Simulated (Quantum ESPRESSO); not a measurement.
Rb2TlSbI6, space group Fm-3m (No. 225):

```
Rb2TlI6Sb
1.0
    0.00000     6.33160     6.33160
    6.33160     0.00000     6.33160
    6.33160     6.33160     0.00000
Rb Tl Sb I
2 1 1 6
Direct
  0.75000   0.75000   0.75000
  0.25000   0.25000   0.25000
  0.50000   0.50000   0.50000
  0.00000   0.00000   0.00000
  0.76083   0.23917   0.23917
  0.23917   0.76083   0.76083
  0.23917   0.76083   0.23917
  0.76083   0.23917   0.76083
  0.23917   0.23917   0.76083
  0.76083   0.76083   0.23917
```
The geometry is a computed Materials Project entry, not a measured one. It is Rb2TlSbI6 in Fm-3m; whether this form has been observed was not checked. Stability against distortions was not tested.

```
site  Wyckoff letter  site symmetry
----  --------------  -------------
Rb                 c           -43m
Tl                 b           m-3m
Sb                 a           m-3m
I                  e            4mm
```

Cores are frozen. I had no test against all-electron runs. Spin–orbit coupling is left out, a limit on I.

**Question.** Where does symmetry force the field gradient to vanish or to be axial, and what does PBE PAW (JTH datasets; density from pw.x of a modified build of Quantum ESPRESSO, gradients reconstructed from it by a script) give?

**Answer.** 
```tsv
site	by symmetry	Vzz (a.u.)	η_Q
Rb	vanishes (cubic site)	0	–
Tl	vanishes (cubic site)	0	–
Sb	vanishes (cubic site)	0	–
I	axial, η = 0 (an axis of order 3 or more)	4.528	0.00
```
